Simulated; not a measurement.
Trial structure: Ge2(CH3)2, start arrangement: trans-bent.

```xyz
10

Ge     0.0000     0.0000    -1.2000
Ge     0.0000     0.0000     1.2000
C     -1.7052     0.0000    -2.1800
H     -1.5098     0.0000    -3.2528
H     -2.2777    -0.8929    -1.9165
H     -2.2777     0.8929    -1.9165
C      1.7052     0.0000     2.1800
H      1.5098     0.0000     3.2528
H      2.2777    -0.8929     1.9165
H      2.2777     0.8929     1.9165
```
Charge 0, spin multiplicity 1.

**Question.** Where does a relaxation with PBE0-D3(BJ)/def2-TZVP, restricted as run take it?

**Answer.** After 7 energy evaluations the energy has fallen by 5.59 kcal/mol and the network of the start is kept, and the end is three-dimensional, 9 bonds (2 C with 4 neighbours, 2 Ge with 2 neighbours). The end point (C2h): saddle of order 2, 42i, 40i cm⁻¹. The lowest imaginary mode moves mainly H6, H5, H10, H9, H4. The symmetry of the start probably held the run here.
Pushed off the saddle, the structure relaxes by a further 0.21 kcal/mol and now the bonds are those of the previous point: three-dimensional, 9 bonds (2 C with 4 neighbours, 2 Ge with 2 neighbours) (now against before: another conformation, Ge–Ge–C–H torsions 8/112/127° against 61/180°). The end point (C2): minimum.

Final geometry:
```xyz
10

Ge    -0.0800     0.0099    -1.1015
Ge     0.0800     0.0099     1.1015
C     -1.7246    -0.0087    -2.1895
H     -1.7005     0.8092    -2.9097
H     -1.8202    -0.9589    -2.7145
H     -2.5782     0.1256    -1.5241
C      1.7246    -0.0087     2.1895
H      1.7005     0.8092     2.9097
H      1.8202    -0.9589     2.7145
H      2.5782     0.1256     1.5241
```

Another start of this set ends 6.99 kcal/mol lower at this level (three-dimensional, 9 bonds (2 C with 4 neighbours, 1 Ge with 1 neighbour, 1 Ge with 3 neighbours); C2v). Bonds are judged by distance (1.2 times the sum of covalent radii, 1.32 for bridging hydrogen, 1.5 where pieces are held stiffly; atoms across a flat four-ring of two O, N, S or halogen bridges, and doubly bridged s-block atoms, are not joined).
